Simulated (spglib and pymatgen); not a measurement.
Space group C2/c (No. 15); a = 25.741 Å, b = 7.925 Å, c = 12.784 Å, α = γ = 90.00°, β = 99.42°

```json
[
 {"atom": "Rb", "site": "8f", "symmetry": "1", "x": "0.4483", "y": "0.2575", "z": "0.0631"},
 {"atom": "Rb", "site": "8f", "symmetry": "1", "x": "0.3462", "y": "0.1834", "z": "0.3550"},
 {"atom": "Rb", "site": "8f", "symmetry": "1", "x": "0.1622", "y": "0.1852", "z": "0.3024"},
 {"atom": "Ho", "site": "4e", "symmetry": "2", "x": "0.0000", "y": "0.2070", "z": "0.2500"},
 {"atom": "Ho", "site": "4c", "symmetry": "-1", "x": "0.2500", "y": "0.2500", "z": "0.0000"},
 {"atom": "Cl", "site": "8f", "symmetry": "1", "x": "0.3286", "y": "0.0495", "z": "0.0781"},
 {"atom": "Cl", "site": "8f", "symmetry": "1", "x": "0.0606", "y": "0.4317", "z": "0.1796"},
 {"atom": "Cl", "site": "8f", "symmetry": "1", "x": "0.1774", "y": "0.0361", "z": "0.0341"},
 {"atom": "Cl", "site": "8f", "symmetry": "1", "x": "0.0605", "y": "0.0403", "z": "0.7016"},
 {"atom": "Cl", "site": "8f", "symmetry": "1", "x": "0.0569", "y": "0.2143", "z": "0.4375"},
 {"atom": "Cl", "site": "8f", "symmetry": "1", "x": "0.2497", "y": "0.3858", "z": "0.1884"}
]
```

Primitive lattice vectors (Å):
```
12.8707  -3.9625   0.0000
12.8707   3.9625   0.0000
-2.0929   0.0000  12.6113
```

Q: Compute the reciprocal basis b1, b2, b3 (a_i·b_j = 2π δ_ij).

A: rows in 1/Å:
```
 0.2441  -0.7928   0.0405
 0.2441   0.7928   0.0405
 0.0000   0.0000   0.4982
```

Zone volume 0.1928 Å⁻³.

Q: Reduce the Γ-centred 5×5×3 Monkhorst–Pack mesh by symmetry and time reversal: how many points are left?

A: 24 of 75.

Coordinates from mp-1209492 of the Materials Project (computed, not measured). (spglib and pymatgen; tolerance 0.01 Å.)
